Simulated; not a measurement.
# 3-layer 2H-HfBr2 (2H stacking) in a perpendicular field, part 2 of 2

What dipole does a perpendicular field induce in the 3-layer 2H-HfBr2 (2H stacking), and does the gap follow? A positive field points along +c.

Plane-wave DFT, PBE-D3(BJ), built-in PAW.

So far. Step 2 (Relaxation): The lattice constant a goes from 3.798 to 3.459 Å.

## 3. Single point, field 0, start network

A sawtooth potential applies the field, turning back in the middle of the vacuum. With the dipole correction the typed value is the field outside the slab. The induced dipole is small, so the SCF threshold is tight.

The cell differs from the one that the last finished run ended in (c 66.225 → 35.521 Å).

Input file input.yaml:

```yaml
crystal:
  lattice:
    - [3.4588993036, 0.0, 0.0]
    - [-1.7294496518, 2.9954946661, 0.0]
    - [0.0, 0.0, 35.5214085294]
  atoms:
    - { symbol: Br, position: [0.3333333333, 0.6666666667, 0.2533683312] }
    - { symbol: Hf, position: [0.0, 0.0, 0.3055298901] }
    - { symbol: Br, position: [0.3333333333, 0.6666666667, 0.3575846913] }
    - { symbol: Br, position: [0.0, 0.0, 0.4479923267] }
    - { symbol: Hf, position: [0.3333333333, 0.6666666667, 0.5] }
    - { symbol: Br, position: [0.0, 0.0, 0.5520076733] }
    - { symbol: Br, position: [0.3333333333, 0.6666666667, 0.6424153087] }
    - { symbol: Hf, position: [0.0, 0.0, 0.6944701099] }
    - { symbol: Br, position: [0.3333333333, 0.6666666667, 0.7466316688] }
kpoints:
  mp_grid: { grid: [12, 12, 1] }
  band_path:
    path: [[0, 0, 0], [0.5, 0, 0], [0.33333333, 0.33333333, 0], [0, 0, 0]]
    npoints: 16
hamiltonian:
  xc: pbe
  dispersion: d3bj
scf:
  occupations: { method: fermi_dirac, width: 0.02585 }
  convergence: { dr2_threshold: 1.0e-10 }
efield:
  axis: 3
  dipole_correction: true
  ramp_position: 0.97
  ramp_width: 0.06
  amplitude: 0
output:
  dos: { projected: true, e_range: [-6, 5] }
  write_potential: true
  write_density: true
  volumetric_format: npy
  elf: true
```

The run is started by

```console
$ dft run input.yaml --threads 4 --pin off --max-ram 8192MiB --backend cpu --events-out ev --progress --plain --runs-dir out
```

Numbers of over 12 decimals in the logs are rounded to 6 here.

What it wrote:

```text
[...]
Crystal: 9 atoms, lattice volume = 368.041 Å³
Basis set: ecut = 420 eV, 7157 PW (Γ)
Bands: 72, of which v1, the nominal top of the filled ones, is band 60 counted from 1 (59 counted from 0)
Symmetry: 6 space group operations
k-points: 19 of 144 (time reversal used)
[...]
SCF iter   1: F=—  HF=-63876.040830 eV  |F-HF|=—  |Δ(HF+E_count)|=         —  Δρ=3.62e-3  dr2=7.84e-2  ethr=1.77e-3  p=0.000 e·Å  D=1.11e-13 V/Å  ΔV_dip=-0.00 eV  dr2_dipole=4.23e-8  V_vac-E_F(+/−)=2.71/2.71 eV  ⟨swp⟩=8.7  Hψ=5630  notcnv=0
efield: sawtooth ramp at fractional position 0.9700 (set: `efield.ramp_position`, or a place that a band, a saddle search or an elastic batch's reference lends), width 0.0600; the density the first Hamiltonian is built on has a dipole p = 0.000 e·Å; the dipole correction subtracts the counter field D = 1.11e-13 V/Å, which shifts the + side's vacuum level by -0.00 eV against the − side's; the planar-averaged density in the ramp window peaks in size at 2.9e-5 e/Å³
[...]
SCF iter   2: F=—  HF=-63876.028757 eV  |F-HF|=—  |Δ(HF+E_count)|=   1.21e-2  Δρ=1.83e-3  dr2=1.41e-2  ethr=6.53e-5  p=-0.000 e·Å  D=-3.08e-5 V/Å  ΔV_dip=0.00 eV  dr2_dipole=3.26e-8  V_vac-E_F(+/−)=2.93/2.93 eV  ⟨swp⟩=3.0  Hψ=2714  notcnv=0  defer=96
[...]
SCF iter  11: F=-63876.028068 eV  HF=-63876.028068 eV  |F-HF|=4.37e-11  |Δ(HF+E_count)|=  8.73e-11  Δρ=1.17e-7  dr2=8.99e-11  ethr=1.00e-12  p=0.000 e·Å  D=4.23e-8 V/Å  ΔV_dip=-0.00 eV  dr2_dipole=8.64e-14  V_vac-E_F(+/−)=3.05/3.05 eV  ⟨swp⟩=10.0  Hψ=6202  notcnv=0
SCF 1 converged in 11 iterations: F = -63876.028068 eV  dr2 = 8.99e-11
[...]
NSCF: frozen V_eff on 49 k-points
efield: sawtooth ramp at fractional position 0.9700 (kept from the solve that this one continues, or follows in the run), width 0.0600; the density the first Hamiltonian is built on has a dipole p = 0.000 e·Å; the dipole correction subtracts the counter field D = 4.23e-8 V/Å, which shifts the + side's vacuum level by -0.00 eV against the − side's; the planar-averaged density in the ramp window peaks in size at 1.7e-8 e/Å³
[...]
SCF converged after 11 iterations
Free energy (F): -63876.028068 eV
[...]
Internal energy: -63876.028068 eV  (E = F + TS)
E sigma→0 (E₀):  -63876.028068 eV
Entropy (-TS):   -0.000000 eV (-0.000 meV/atom)
Fermi energy:    5.781224 eV
Dipole field:    D = -0.000000 V/Å  (p = -0.000001 e·Å, saw-weighted, corrected)
Work function:   Φ+ = 3.0453 eV   Φ− = 3.0453 eV
Levels:          The Fermi level and band energies are counted from a zero that moves with the ramp; work functions are not
[...]
--- Band table (eV; the first three rows and the last of 19) ---
  k-point 0: bands = [... 56 lower, 1.9486, 4.3283, 4.5849, 4.8453, 6.7369, 6.7369, 6.7673, 6.7673, ... 8 higher]
  k-point 1: bands = [... 56 lower, 1.8443, 4.3973, 4.6099, 4.8243, 6.5884, 6.6114, 6.6536, 6.8095, ... 8 higher]
  k-point 2: bands = [... 56 lower, 1.6305, 4.5198, 4.6085, 4.6870, 6.2676, 6.3970, 6.5953, 7.0586, ... 8 higher]
  k-point 18: bands = [... 56 lower, 0.4333, 5.3747, 5.4278, 5.4848, 7.1535, 7.4484, 7.7755, 7.8140, ... 8 higher]
```

Elapsed: 63 s, on 4 threads of Arm Neoverse N1, shared host; peak memory 1.4 GiB.

The column dr2 measures how far the density is from self-consistency, as an energy; F and HF (Harris–Foulkes) agree once it is small.

Numbers from this step:

| Quantity | Value |
| --- | --- |
| dipole along the normal | -5.07e-7 e·Å |
| gap along the path | 0.5903 eV |
| smallest direct gap along the path | 1.457 eV |
| ionisation energy, upper face | 3.342 eV |
| electron affinity, upper face | 2.751 eV |
| gap, the smaller of path and mesh | 0.5903 eV |

Running mean over a fixed 2.5 Å (it still follows the layers) of the planar mean; the ramp of the sawtooth is left out. The electron's electrostatic potential energy less the Fermi level by z:

```csv
z (Å),electron's electrostatic potential energy less the Fermi level (eV)
4,3.05
5,3.04
6,3.02
7,2.41
8,-2.95
9,-7.04
10,-10.3
11,-8.66
12,-10.0
13,-6.03
14,-1.86
15,-3.74
16,-7.47
17,-10.2
18,-8.88
19,-9.78
20,-5.75
21,-1.53
22,-4.20
23,-7.90
24,-10.1
25,-9.10
26,-9.42
27,-5.40
28,0.184
29,2.91
30,3.04
31,3.04
32,3.05
```

The density of states has structure finer than the step of the table below, so its rows give means over 0.2 eV, whole bins alone (the curve runs from -6 to 1.47 eV). Peaks (eV: height): -5.48: 12.4, -5.31: 19.2, -1.18: 15.9, 0.81: 12.4.

Density of states against energy, zero at the Fermi level of the run, which the smearing sets inside the gap; means over each step:

energy (eV), density of states (states/eV a cell) and a bar:
```
     -5.8        7.1 ##############
     -5.6        9.3 ##################
     -5.4       14.4 ############################
     -5.2       15.4 ##############################
     -5.0       11.4 ######################
     -4.8        8.7 #################
     -4.6        9.5 ###################
     -4.4        9.6 ###################
     -4.2        7.9 ###############
     -4.0        2.3 ####
     -3.8        0.2 
     -3.6        0.0 
     -3.4        0.0 
     -3.2        0.0 
     -3.0        0.0 
     -2.8        0.0 
     -2.6        0.0 
     -2.4        0.0 
     -2.2        0.0 
     -2.0        0.0 
     -1.8        0.2 
     -1.6        3.6 #######
     -1.4        7.3 ##############
     -1.2       10.4 ####################
     -1.0        4.0 ########
     -0.8        1.9 ####
     -0.6        1.5 ###
     -0.4        0.4 #
     -0.2        0.0 
      0.0        0.0 
      0.2        0.0 
      0.4        1.5 ###
      0.6        3.7 #######
      0.8        5.2 ##########
      1.0        4.0 ########
      1.2        4.6 #########
```

Projected DOS per atom over height of the atomic layer and energy from the Fermi level. Layers: Br Hf Br Br Hf Br Br Hf Br from below.

Ten even steps from '0' (0.00 states/eV) to '9' (2.24 states/eV), each cell a mean:
```
050050050
040050040
040030040
000000000
000000000
000000000
020020020
090080090
090090090
000010000
000000000
000000000
000000000
000000000
000000000
000000000
413313314
616616616
516616615
829929928
827616728
413414314
```
Columns: height of the atomic layer (Å) from 9 to 26.5 (not evenly spaced); rows upwards: energy from the Fermi level (eV) from -5.96 to 1.42.

The electronic bands at the labelled points (eV, zero at the Fermi level of the run, which the smearing sets inside the gap):

```csv
point,band 57,band 58,band 59,band 60,band 61,band 62,band 63,band 64
Γ,-3.83,-1.45,-1.20,-0.94,0.96,0.96,0.99,0.99
halfway,-4.21,-1.38,-1.33,-1.30,0.56,0.76,1.03,1.57
M,-4.37,-1.74,-1.66,-1.58,1.66,1.67,1.86,1.92
halfway,-5.24,-1.13,-1.05,-0.97,1.78,1.96,2.03,2.10
K,-5.35,-0.41,-0.35,-0.30,1.37,1.67,1.99,2.03
halfway,-4.60,-1.22,-1.18,-1.15,0.35,0.58,0.87,1.79
Γ,-3.83,-1.45,-1.20,-0.94,0.96,0.96,0.99,0.99
```

Valence density in the ca plane at fractional y = 0.667, with atoms of Br and Hf within 0.2 Å of it. It is the smooth field of the valence electrons, not physical close to the nuclei.

Ten steps, logarithmic in the rise over the least value, from '0' (0 e/Å³) to '9' (23 e/Å³), each cell a mean:
```
00000000000000000001111122211110000001222111
00000000000000000000001122210000000011222111
00000000000000000011111122111111000001222111
00000000000000000123322111112332100000111124
00000000000000001233332111123333310000001258
00000000000000001232133211123213310000001379
00000000000000001233233111123323310000001369
00000000000000000133332111123333210000111146
00000000000000000012221111112222100001111112
```
Columns run along c (16.0 Å, from fractional 0.05 to 0.50 of the cell), rows up along a (3.5 Å). Atoms in or near the plane, at fractional coordinates: Br at (0.25, 0.33), Br at (0.36, 0.33), Hf at (0.50, 0.33).

Electrostatic potential energy in the ca plane at fractional y = 0.667, with atoms of Br and Hf within 0.2 Å of it. With pseudopotentials it is smooth inside the atoms' cores, unlike the true potential.

Ten even steps from '0' (-64 eV) to '9' (9 eV), each cell a mean:
```
99999999999999999999999887889999999999889999
99999999999999999999999877889999999999889999
99999999999999999999999888899999999999999998
99999999999999999987689998998767999999999876
99999999999999999841038999985102799999999753
99999999999999999710006999982000599999999744
99999999999999999820017999983000699999999743
99999999999999999973368999997435899999999864
99999999999999999998899888899889999999999988
```
Columns run along c (16.0 Å, from fractional 0.05 to 0.50 of the cell; values clipped at the 3rd and 97th percentile), rows up along a (3.5 Å). Atoms in or near the plane, at fractional coordinates: Br at (0.25, 0.33), Br at (0.36, 0.33), Hf at (0.50, 0.33).

ELF in the ca plane at fractional y = 0.667, with atoms of Br and Hf within 0.2 Å of it. It is the smooth field of the valence electrons, not physical close to the nuclei.

Values, 5 rows by 16 columns, each cell a mean:
```
0.00 0.00 0.00 0.00 0.00 0.01 0.11 0.21 0.13 0.21 0.17 0.16 0.06 0.67 0.77 0.34
0.00 0.00 0.00 0.00 0.01 0.11 0.49 0.61 0.22 0.17 0.51 0.57 0.12 0.51 0.66 0.23
0.00 0.00 0.00 0.00 0.03 0.40 0.81 0.53 0.50 0.27 0.65 0.68 0.38 0.10 0.21 0.52
0.00 0.00 0.00 0.00 0.03 0.45 0.77 0.26 0.54 0.31 0.49 0.52 0.45 0.04 0.14 0.65
0.00 0.00 0.00 0.00 0.01 0.23 0.73 0.79 0.34 0.19 0.71 0.78 0.21 0.33 0.49 0.26
```
Columns run along c (16.0 Å, from fractional 0.05 to 0.50 of the cell), rows up along a (3.5 Å). Atoms in or near the plane, at fractional coordinates: Br at (0.25, 0.33), Br at (0.36, 0.33), Hf at (0.50, 0.33).

The gap is 0.59 eV, with the valence edge 3.34 eV and the conduction edge 2.75 eV under the upper vacuum level. Spin-orbit coupling, left out in this run, matters for the bands of elements this heavy.

## 4. Single point, field 0.1 V/Å

Edit input.yaml of step 3 so:

```diff
@@ -29,7 +29,6 @@
   dipole_correction: true
-  ramp_position: 0.97
-  ramp_width: 0.06
-  amplitude: 0
+  ramp_position: 0.969
+  ramp_width: 0.0619
+  amplitude: 0.1
 output:
-  dos: { projected: true, e_range: [-6, 5] }
   write_potential: true
@@ -37,2 +36 @@
   volumetric_format: npy
-  elf: true
```

What it wrote:

```text
[...]
Crystal: 9 atoms, lattice volume = 368.041 Å³
Basis set: ecut = 420 eV, 7157 PW (Γ)
Bands: 72, of which v1, the nominal top of the filled ones, is band 60 counted from 1 (59 counted from 0)
Symmetry: 6 space group operations
k-points: 19 of 144 (time reversal used)
[...]
k-point 0: bands = [... 56 lower, 2.0692, 4.2889, 4.5939, 4.8745, 6.6271, 6.6271, 6.7705, 6.7705, ... 8 higher]
  k-point 1: bands = [... 56 lower, 1.9637, 4.3518, 4.6192, 4.8592, 6.4683, 6.6330, 6.7017, 6.7500, ... 8 higher]
  k-point 2: bands = [... 56 lower, 1.7532, 4.4404, 4.6136, 4.7600, 6.2025, 6.4212, 6.6332, 6.9533, ... 8 higher]
  k-point 18: bands = [... 56 lower, 0.5401, 5.2834, 5.4261, 5.5766, 7.1239, 7.4495, 7.6808, 7.8027, ... 8 higher]
[key lines of the parts left out:]
SCF converged after 13 iterations
Free energy (F): -63876.032835 eV
Fermi energy:    5.803197 eV
Dipole field:    D = 0.046876 V/Å  (p = 0.095343 e·Å, saw-weighted, corrected)
```

Elapsed: 65 s, on 4 threads; peak memory 1.2 GiB; 4.2 min of CPU time.

The dipole is 0.0953 e·Å, and the gap 0.456 eV.

## 5. Atoms held, field -0.1 V/Å

Edit input.yaml of step 4 so:

```diff
@@ -31,3 +31,3 @@
   ramp_width: 0.0619
-  amplitude: 0.1
+  amplitude: -0.1
 output:
```

What it wrote:

```text
[...]
Crystal: 9 atoms, lattice volume = 368.041 Å³
Basis set: ecut = 420 eV, 7157 PW (Γ)
Bands: 72, of which v1, the nominal top of the filled ones, is band 60 counted from 1 (59 counted from 0)
Symmetry: 6 space group operations
k-points: 19 of 144 (time reversal used)
[...]
k-point 0: bands = [... 56 lower, 2.0690, 4.2888, 4.5937, 4.8743, 6.6269, 6.6269, 6.7703, 6.7703, ... 8 higher]
  k-point 1: bands = [... 56 lower, 1.9635, 4.3516, 4.6190, 4.8590, 6.4681, 6.6328, 6.7015, 6.7498, ... 8 higher]
  k-point 2: bands = [... 56 lower, 1.7530, 4.4402, 4.6134, 4.7599, 6.2023, 6.4210, 6.6330, 6.9531, ... 8 higher]
  k-point 18: bands = [... 56 lower, 0.5399, 5.2832, 5.4259, 5.5764, 7.1237, 7.4493, 7.6806, 7.8025, ... 8 higher]
[key lines of the parts left out:]
SCF converged after 13 iterations
Free energy (F): -63876.032835 eV
Fermi energy:    5.803008 eV
Dipole field:    D = -0.046876 V/Å  (p = -0.095343 e·Å, saw-weighted, corrected)
```

Wall time 65 s (4 threads); peak memory 1.2 GiB; 4.3 min of CPU time.

The dipole is -0.0953 e·Å, and the gap 0.456 eV.

## 6. Single point, field 0.2 V/Å

Edit input.yaml of step 5 so:

```diff
@@ -31,3 +31,3 @@
   ramp_width: 0.0619
-  amplitude: -0.1
+  amplitude: 0.2
 output:
```

What it wrote:

```text
[...]
Crystal: 9 atoms, lattice volume = 368.041 Å³
Basis set: ecut = 420 eV, 7157 PW (Γ)
Bands: 72, of which v1, the nominal top of the filled ones, is band 60 counted from 1 (59 counted from 0)
Symmetry: 6 space group operations
k-points: 19 of 144 (time reversal used)
[...]
k-point 0: bands = [... 56 lower, 2.2011, 4.2014, 4.6053, 4.9464, 6.4978, 6.4978, 6.7696, 6.7696, ... 8 higher]
  k-point 1: bands = [... 56 lower, 2.0972, 4.2564, 4.6286, 4.9410, 6.3357, 6.5727, 6.6319, 6.8444, ... 8 higher]
  k-point 2: bands = [... 56 lower, 1.8941, 4.3190, 4.6138, 4.8770, 6.0889, 6.4372, 6.7208, 6.8247, ... 8 higher]
  k-point 18: bands = [... 56 lower, 0.6657, 5.1577, 5.4247, 5.6993, 7.0518, 7.4505, 7.5499, 7.8094, ... 8 higher]
[key lines of the parts left out:]
SCF converged after 14 iterations
Free energy (F): -63876.047157 eV
Fermi energy:    5.816648 eV
Dipole field:    D = 0.094160 V/Å  (p = 0.191515 e·Å, saw-weighted, corrected)
```

The job ended after 67 s (4 threads; peak memory 1.2 GiB).

The dipole is 0.192 e·Å, and the gap 0.243 eV.

## 7. Atoms held, field 0.3 V/Å

Edit input.yaml of step 6 so:

```diff
@@ -29,5 +29,5 @@
   dipole_correction: true
-  ramp_position: 0.969
-  ramp_width: 0.0619
-  amplitude: 0.2
+  ramp_position: 0.967
+  ramp_width: 0.066
+  amplitude: 0.3
 output:
```

What it wrote:

```text
[...]
Crystal: 9 atoms, lattice volume = 368.041 Å³
Basis set: ecut = 420 eV, 7157 PW (Γ)
Bands: 72, of which v1, the nominal top of the filled ones, is band 60 counted from 1 (59 counted from 0)
Symmetry: 6 space group operations
k-points: 19 of 144 (time reversal used)
[...]
k-point 0: bands = [... 56 lower, 2.2737, 4.1395, 4.6089, 4.9960, 6.4244, 6.4244, 6.7025, 6.7697, ... 8 higher]
  k-point 1: bands = [... 56 lower, 2.1715, 4.1914, 4.6310, 4.9947, 6.2573, 6.4994, 6.6310, 6.8444, ... 8 higher]
  k-point 2: bands = [... 56 lower, 1.9733, 4.2463, 4.6136, 4.9409, 6.0148, 6.4389, 6.7517, 6.7762, ... 8 higher]
  k-point 18: bands = [... 56 lower, 0.7361, 5.0853, 5.4244, 5.7623, 6.9981, 7.4493, 7.4763, 7.7544, ... 8 higher]
[key lines of the parts left out:]
SCF converged after 15 iterations
Free energy (F): -63876.071405 eV
Fermi energy:    5.813486 eV
Dipole field:    D = 0.145038 V/Å  (p = 0.294997 e·Å, saw-weighted, corrected)
```

It took 67 s on 4 threads; peak memory 1.2 GiB; 4.4 min of CPU time.

The dipole is 0.295 e·Å, and the gap 0.115 eV.

## 8. Response, atoms held

This step: plane-wave DFT, PBE-D3(BJ), built-in PAW; response to a field along the normal, atoms held.

The dipoles give the slope, and the difference of two potentials shows where the field is screened.

This step gave:

```yaml
equivalent_conductor_thickness_p_eps_0ae: 16.65 Å
distance_between_the_outer_atoms: 17.52 Å
```

Dipole of the cell against applied field:

```csv
applied field (V/Å),dipole of the cell (e·Å)
-0.100,-0.0953
0.000,-5.1e-7
0.100,0.0953
0.200,0.192
0.300,0.295
```

Local field over the applied field, running mean. From the potentials at -0.1 and 0.1 V/Å; running mean over 2.8 Å. Table of local field over applied field by z:

z (Å), local field over applied field and a bar:
```
        5      0.994 ##############################
        6      0.959 #############################
        7      0.791 #######################
        8      0.484 #############
        9      0.211 ####
       10      0.100 
       11      0.098 
       12      0.104 
       13      0.232 #####
       14      0.354 #########
       15      0.323 ########
       16      0.172 ###
       17      0.092 
       18      0.092 
       19      0.110 #
       20      0.248 #####
       21      0.358 #########
       22      0.311 #######
       23      0.158 ##
       24      0.095 
       25      0.098 
       26      0.128 #
       27      0.325 ########
       28      0.638 ##################
       29      0.897 ###########################
       30      0.983 ##############################
       31      0.997 ##############################
```

The induced electron density oscillates, so the rows of the table below give means over windows of 1 Å about each position, cut where the curve ends. Its maxima inside the range that stand out by 2 % of the span (Å: e/Å³ per V/Å): 8.0: 0.00359, 10.5: 5.9e-4, 11.8: 8.8e-4, 15.1: 0.00275, 17.5: 4.5e-4, 18.8: 8.7e-4, 21.9: 0.00276, 24.3: 4.2e-4, 25.6: 0.00104. Its minima: 9.9: -0.00104, 11.2: -4.2e-4, 13.6: -0.00276, 16.7: -8.7e-4, 18.1: -4.5e-4, 20.4: -0.00275, 23.7: -8.8e-4, 25.0: -5.9e-4, 27.5: -0.00359.

Electrons, planar mean, per unit field. The induced electron density by z; means over each step:

```csv
z (Å),induced electron density (e/Å³ per V/Å)
5,2.9e-5
6,1.9e-4
7,0.00116
8,0.00301
9,8.7e-4
10,-4.3e-4
11,3.6e-5
12,3.6e-4
13,-0.00144
14,-0.00134
15,0.00217
16,6.3e-4
17,-3.0e-4
18,-6.9e-5
19,2.8e-4
20,-0.00164
21,-9.6e-4
22,0.00219
23,4.5e-4
24,-2.3e-4
25,-1.1e-4
26,2.1e-4
27,-0.00208
28,-0.00240
29,-5.0e-4
30,-7.7e-5
31,-1.4e-5
```

The smaller of the gaps on the path and on the k-mesh, counted as 0 under 0.03 eV. The gap by applied field:

```csv
applied field (V/Å),gap (eV)
-0.100,0.456
0.000,0.590
0.100,0.456
0.200,0.242
0.300,0.115
```

By hand: between -0.1 and 0.1 V/Å the dipole changes by 0.1907 e·Å, a slope of 0.9534 e·Å²/V. A perfect conductor of thickness t has p = ε₀AEt, so t = 180.95 × 0.9534 / 10.361 = 16.65 Å (e/ε₀ = 180.95 V·Å, A in Å²).

The induced dipole is that of a conductor 16.65 Å thick.

## 9. Summary of results

* gap without field: 0.590 eV
* ionisation energy, upper face: 3.34 eV
* electron affinity, upper face: 2.75 eV
* equivalent conductor thickness, atoms held: 16.7 Å

What this shows: The induced dipole equals that of a perfect conductor 16.65 Å thick, while the outer atoms lie 17.52 Å apart; an out-of-plane ε follows only once a thickness t is chosen, by 1 − 1/ε = 16.65 Å / t. The gap goes from 0.59 eV to 0.12 eV at 0.3 V/Å. With the field reversed the gap is 0.46 eV at -0.1 V/Å. Semilocal functionals give gaps that are too small, and excitons are not included. Spin-orbit coupling is left out, which matters for the bands of elements this heavy.

[Logs are printed without paths, hosts, clocks, repeated set-up lines and the standing remarks that a program may print on its own settings, such as how far it seeks lower states.]

[Hosts, paths, dates, database ids (printed as entryN), source tags and the programs' standing remarks are cut or masked in the printed files.]

[Maps of the electrostatic potential energy from the program leave out the sawtooth potential of an applied field or a dipole correction, so their vacuum need not be flat; planar profiles and work functions include it.]

[The density of states shown here was stored with 400 of the rows of the run's finer table, so its peaks can read low, often by over a quarter, or be missed, and its means over a window can be off by a tenth or more.]
